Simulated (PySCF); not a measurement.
C3H12BN, triplet, at the geometry of the source list (a higher spin typed on purpose: for a closed-shell molecule this is an excited state); BLYP/6-31G* in PySCF.

PySCF was given this input:
```python
from pyscf import gto, scf, dft

mol = gto.M(
    atom='''
B     0.737500    1.035200    0.984700
H     1.904500    0.924000    0.772200
H     0.323900    2.116300    0.702500
H     0.442900    0.709500    2.092200
C     0.283700    0.317000   -1.410400
N    -0.020000   -0.028100   -0.026800
C    -1.460800    0.040800    0.186400
C     0.448400   -1.380700    0.251000
H    -0.197100   -0.379600   -2.106700
H     1.360900    0.291300   -1.561500
H    -0.063100    1.327600   -1.615500
H    -1.685900   -0.213500    1.220000
H    -1.992900   -0.647400   -0.480300
H    -1.805100    1.056800    0.004800
H    -0.046100   -2.111900   -0.398600
H     1.523900   -1.430000    0.094900
H     0.245300   -1.627300    1.291100
''',
    basis='6-31g*',
    charge=0,
    spin=2,
    verbose=4,
)

mf = dft.UKS(mol)
mf.xc = 'blyp'
mf.kernel()
mf.analyze()
```

Task: Write the output that PySCF gives for this input, abridged.

Result: 
```
PySCF version 2.14.0

[INPUT] verbose = 4
[INPUT] num. atoms = 17
[INPUT] num. electrons = 42
[INPUT] charge = 0
[INPUT] spin (= nelec alpha-beta = 2S) = 2
[INPUT] symmetry False subgroup None
[INPUT] Mole.unit = angstrom
[INPUT] Symbol           X                Y                Z      unit          X                Y                Z       unit  Magmom
[...]
nuclear repulsion = 203.414053024147
number of shells = 54
number of NR pGTOs = 183
number of NR cGTOs = 94
basis = 6-31g*
ecp = {}

******** <class 'pyscf.dft.uks.UKS'> ********
method = UKS
initial guess = minao
damping factor = 0
level_shift factor = 0
DIIS = <class 'pyscf.scf.diis.CDIIS'>
diis_start_cycle = 1
diis_space = 8
diis_damp = 0
SCF conv_tol = 1e-09
SCF conv_tol_grad = None
SCF max_cycles = 50
direct_scf = True
direct_scf_tol = 1e-13
number electrons alpha = 22  beta = 20
XC library pyscf.dft.libxc version 7.1.2
    S. Lehtola, C. Steigemann, M. J. T. Oliveira, and M. A. L. Marques,  SoftwareX 7, 1–5 (2018)
XC functionals = blyp
    A. D. Becke,  Phys. Rev. A 38, 3098 (1988)
    C. Lee, W. Yang, and R. G. Parr,  Phys. Rev. B 37, 785 (1988)
    B. Miehlich, A. Savin, H. Stoll, and H. Preuss,  Chem. Phys. Lett. 157, 200 (1989)
radial grids:
    Treutler-Ahlrichs [JCP 102, 346 (1995); DOI:10.1063/1.469408] (M4) radial grids

becke partition: Becke, JCP 88, 2547 (1988); DOI:10.1063/1.454033
pruning grids: <function nwchem_prune>
grids dens level: 3
symmetrized grids: False
atomic radii adjust function: <function treutler_atomic_radii_adjust>
small_rho_cutoff = 0
Set gradient conv threshold to 3.16228e-05
tot grids = 188000
init E= -201.025224552408

cycle= 1 E= -200.543312623236  delta_E= 0.482  |g|= 0.433  |ddm|= 4.83

cycle= 2 E= -200.287330326744  delta_E= 0.256  |g|= 0.816  |ddm|= 4.94

cycle= 3 E= -200.649615158257  delta_E= -0.362  |g|= 0.206  |ddm|= 3.48

cycle= 4 E= -200.651015192086  delta_E= -0.0014  |g|= 0.205  |ddm|= 1.97

cycle= 5 E= -200.675877764845  delta_E= -0.0249  |g|= 0.125  |ddm|= 0.777

cycle= 6 E= -200.677929562333  delta_E= -0.00205  |g|= 0.111  |ddm|= 0.751

cycle= 7 E= -200.681387569337  delta_E= -0.00346  |g|= 0.0909  |ddm|= 0.703

cycle= 8 E= -200.681153110625  delta_E= 0.000234  |g|= 0.0906  |ddm|= 0.635

cycle= 9 E= -200.680237880981  delta_E= 0.000915  |g|= 0.0962  |ddm|= 0.649

cycle= 10 E= -200.682309272086  delta_E= -0.00207  |g|= 0.0873  |ddm|= 0.12

cycle= 11 E= -200.683193253295  delta_E= -0.000884  |g|= 0.0819  |ddm|= 0.0666

cycle= 12 E= -200.680999948485  delta_E= 0.00219  |g|= 0.0916  |ddm|= 0.666

cycle= 13 E= -200.678312908206  delta_E= 0.00269  |g|= 0.104  |ddm|= 0.386

cycle= 14 E= -200.680404016338  delta_E= -0.00209  |g|= 0.0961  |ddm|= 0.527

cycle= 15 E= -200.680197356614  delta_E= 0.000207  |g|= 0.0974  |ddm|= 0.0564

cycle= 16 E= -200.678978073886  delta_E= 0.00122  |g|= 0.102  |ddm|= 0.255

cycle= 17 E= -200.680041808784  delta_E= -0.00106  |g|= 0.0973  |ddm|= 0.489

cycle= 18 E= -200.681983337389  delta_E= -0.00194  |g|= 0.0899  |ddm|= 0.387

cycle= 19 E= -200.68163713743  delta_E= 0.000346  |g|= 0.0891  |ddm|= 0.631

cycle= 20 E= -200.677206325294  delta_E= 0.00443  |g|= 0.11  |ddm|= 0.468

cycle= 21 E= -200.680600286867  delta_E= -0.00339  |g|= 0.0932  |ddm|= 0.641

cycle= 22 E= -200.682574548536  delta_E= -0.00197  |g|= 0.0811  |ddm|= 0.33

cycle= 23 E= -200.682411461867  delta_E= 0.000163  |g|= 0.0844  |ddm|= 0.661

cycle= 24 E= -200.681845576298  delta_E= 0.000566  |g|= 0.086  |ddm|= 0.493

cycle= 25 E= -200.677740757114  delta_E= 0.0041  |g|= 0.106  |ddm|= 0.27

cycle= 26 E= -200.682419234754  delta_E= -0.00468  |g|= 0.0826  |ddm|= 0.339

cycle= 27 E= -200.681602514751  delta_E= 0.000817  |g|= 0.0875  |ddm|= 0.216

cycle= 28 E= -200.68243613773  delta_E= -0.000834  |g|= 0.0822  |ddm|= 0.651

cycle= 29 E= -200.682999674947  delta_E= -0.000564  |g|= 0.0838  |ddm|= 0.274

cycle= 30 E= -200.681551250795  delta_E= 0.00145  |g|= 0.0892  |ddm|= 0.477

[...]
SCF not converged.
Total Energy =                        -200.682952903092541
[...]
spin_pop of  5 N 3s        0.00686
spin_pop of  5 N 2px       0.00044
spin_pop of  5 N 2py       0.00326
spin_pop of  5 N 2pz       0.00359
spin_pop of  5 N 3px       0.00034
spin_pop of  5 N 3py       0.00061
spin_pop of  5 N 3pz       0.00056
spin_pop of  5 N 3dxy     -0.00001
spin_pop of  5 N 3dyz     -0.00001
spin_pop of  5 N 3dz^2     0.00001
spin_pop of  5 N 3dxz     -0.00001
spin_pop of  5 N 3dx2-y2   -0.00003
spin_pop of  6 C 1s        0.00000
spin_pop of  6 C 2s        0.03147
spin_pop of  6 C 3s        0.00207
spin_pop of  6 C 2px       0.05380
spin_pop of  6 C 2py      -0.00085
spin_pop of  6 C 2pz       0.00613
spin_pop of  6 C 3px       0.00877
spin_pop of  6 C 3py       0.00024
spin_pop of  6 C 3pz       0.00061
spin_pop of  6 C 3dxy      0.00002
spin_pop of  6 C 3dyz     -0.00001
spin_pop of  6 C 3dz^2     0.00001
spin_pop of  6 C 3dxz      0.00000
spin_pop of  6 C 3dx2-y2    0.00005
spin_pop of  7 C 1s        0.00000
spin_pop of  7 C 2s        0.03200
spin_pop of  7 C 3s        0.00208
spin_pop of  7 C 2px       0.00659
spin_pop of  7 C 2py       0.05035
spin_pop of  7 C 2pz       0.01318
spin_pop of  7 C 3px       0.00159
spin_pop of  7 C 3py       0.00722
spin_pop of  7 C 3pz       0.00083
spin_pop of  7 C 3dxy      0.00001
spin_pop of  7 C 3dyz      0.00003
spin_pop of  7 C 3dz^2     0.00002
spin_pop of  7 C 3dxz     -0.00001
spin_pop of  7 C 3dx2-y2    0.00008
spin_pop of  8 H 1s        0.02848
spin_pop of  8 H 2s        0.01024
spin_pop of  9 H 1s        0.02920
spin_pop of  9 H 2s        0.01431
spin_pop of  10 H 1s        0.02985
spin_pop of  10 H 2s        0.01418
spin_pop of  11 H 1s        0.02895
spin_pop of  11 H 2s        0.01461
spin_pop of  12 H 1s        0.01310
spin_pop of  12 H 2s        0.01045
spin_pop of  13 H 1s        0.02777
spin_pop of  13 H 2s        0.01437
spin_pop of  14 H 1s        0.02194
spin_pop of  14 H 2s        0.01044
spin_pop of  15 H 1s        0.02809
spin_pop of  15 H 2s        0.01443
spin_pop of  16 H 1s        0.03049
spin_pop of  16 H 2s        0.01456
 ** Mulliken Spin Density (per atom)  **
spin density of  0 B =      0.65280
spin density of  1 H =      0.05330
spin density of  2 H =      0.19518
spin density of  3 H =      0.31505
spin density of  4 C =      0.12241
spin density of  5 N =      0.08953
spin density of  6 C =      0.10230
spin density of  7 C =      0.11396
spin density of  8 H =      0.03872
spin density of  9 H =      0.04351
spin density of  10 H =      0.04402
spin density of  11 H =      0.04356
spin density of  12 H =      0.02355
spin density of  13 H =      0.04215
spin density of  14 H =      0.03238
spin density of  15 H =      0.04252
spin density of  16 H =      0.04506
 ** Mulliken pop alpha/beta on meta-lowdin orthogonal AOs **
 ** Mulliken pop       alpha | beta **
In total            22.00000 | 20.00000
 ** Mulliken atomic charges   ( Nelec_alpha | Nelec_beta ) **
charge of  0B =     -0.30744  (     2.98012      2.32732 )
charge of  1H =     -0.03744  (     0.54537      0.49207 )
charge of  2H =      0.10749  (     0.54385      0.34866 )
charge of  3H =      0.22701  (     0.54402      0.22897 )
charge of  4C =     -0.24494  (     3.18368      3.06127 )
charge of  5N =      0.03072  (     3.52941      3.43987 )
charge of  6C =     -0.27109  (     3.18669      3.08440 )
charge of  7C =     -0.25795  (     3.18596      3.07200 )
charge of  8H =      0.10160  (     0.46856      0.42984 )
charge of  9H =      0.07910  (     0.48221      0.43870 )
charge of  10H =      0.08087  (     0.48158      0.43755 )
charge of  11H =      0.07823  (     0.48267      0.43910 )
charge of  12H =      0.08458  (     0.46948      0.44593 )
charge of  13H =      0.07847  (     0.48184      0.43969 )
charge of  14H =      0.09303  (     0.46968      0.43729 )
charge of  15H =      0.07830  (     0.48211      0.43959 )
charge of  16H =      0.07948  (     0.48279      0.43773 )
Dipole moment(X, Y, Z, Debye): -1.34238, -0.59428,  0.25871
```

The run did not converge; its last values are not results.
